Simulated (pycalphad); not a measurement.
All values are pycalphad results on the COST 507 light-alloy database (1999) (1 atm), not direct measurements. No gas phase is included, though pure Li and Mg would boil below 1377 °C. These are 1990s assessments: newer ones move some temperatures and phases. Not assessed as a whole: an extrapolation from subsystems, which can miss ternary compounds. Kinetics are ignored, which matters at the lower temperatures.

Molar enthalpy of Mg-2.105Li-0.3546Al-34.29Cu (wt.%) in equilibrium (SER reference):

```tsv
T (°C)	H (kJ/mol)	phases
1377	46.79	liquid
1302	44.28	liquid
1227	41.77	liquid
1152	39.27	liquid
1077	36.77	liquid
1002	34.27	liquid
927	31.78	liquid
852	29.29	liquid
777	26.82	liquid
702	24.34	liquid
627	21.88	liquid
552	19.51	liquid
527	18.73	liquid
477	7.27	hcp + CUMG2 + LAVES_C15
452	6.53	hcp + CUMG2 + LAVES_C15
402	5.07	hcp + CUMG2 + LAVES_C15
327	2.93	hcp + CUMG2 + LAVES_C15
252	0.84	hcp + CUMG2 + LAVES_C15
177	-1.20	hcp + CUMG2 + LAVES_C15
102	-3.17	hcp + CUMG2 + LAVES_C15
```

Cooling from 527 °C to 477 °C, across the freezing range, releases 11.5 kJ/mol, or 397 J/g. The slope is 31 J/(mol K) in the liquid and 30 J/(mol K) just below the solidus, where it includes any heat of precipitation. Liquidus 508 °C, solidus 498 °C. Changes were sought between steps of 25 K, so a narrower field can be missed.

Database names, with the compositions (at.%) that they take in these runs: CUMG2: Mg 67 Cu 33; LAVES_C15: Cu 46-49 Mg 33 Al 17-21.
